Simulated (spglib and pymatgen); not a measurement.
Simulated powder pattern, Cu Kα, λ = 1.54184 Å (kinematic, ideal powder, no thermal factors, no anomalous dispersion; the 14 strongest lines at most, above 1 %, up to 2θ = 90°):

```json
[
 {"2θ (°)": "13.83", "I/Imax (%)": "30"},
 {"2θ (°)": "19.20", "I/Imax (%)": "54"},
 {"2θ (°)": "19.41", "I/Imax (%)": "100"},
 {"2θ (°)": "20.00", "I/Imax (%)": "88"},
 {"2θ (°)": "20.01", "I/Imax (%)": "44"},
 {"2θ (°)": "27.87", "I/Imax (%)": "53"},
 {"2θ (°)": "28.15", "I/Imax (%)": "28"},
 {"2θ (°)": "30.72", "I/Imax (%)": "19"},
 {"2θ (°)": "30.92", "I/Imax (%)": "18"},
 {"2θ (°)": "31.11", "I/Imax (%)": "19"},
 {"2θ (°)": "34.42", "I/Imax (%)": "19"},
 {"2θ (°)": "34.67", "I/Imax (%)": "18"},
 {"2θ (°)": "34.78", "I/Imax (%)": "18"},
 {"2θ (°)": "35.02", "I/Imax (%)": "26"}
]
```

Q: Pick the candidate that matches the pattern.
(A) Ho2SiSO4, Pbcm (No. 57), a = 6.1140 Å, b = 6.9218 Å, c = 10.6951 Å, α = β = γ = 90.00°
(B) K7Ta(SO4)6, R-3, hexagonal axes (No. 148), a = b = 15.1894 Å, c = 9.2224 Å, α = β = 90.00°, γ = 120.00°
(C) LiTaSiO5, P2₁/c (No. 14), a = 7.4497 Å, b = 7.8845 Å, c = 7.4726 Å, α = γ = 90.00°, β = 119.46°
(D) Ta2Si2SO12, Cc (No. 9), a = 15.3842 Å, b = 8.8758 Å, c = 9.2523 Å, α = γ = 90.00°, β = 124.49°

A: D, Ta2Si2SO12, Cc (No. 9), a = 15.3842 Å, b = 8.8758 Å, c = 9.2523 Å, α = γ = 90.00°, β = 124.49°

Other candidates: K7Ta(SO4)6, DFT-relaxed, Materials Project mp-17455; LiTaSiO5, DFT-relaxed, Materials Project mp-560297; Ho2SiSO4, DFT-relaxed, Materials Project mp-17366.

Coordinates from mp-2715681 of the Materials Project (computed, not measured). (spglib and pymatgen; tolerance 0.01 Å.)
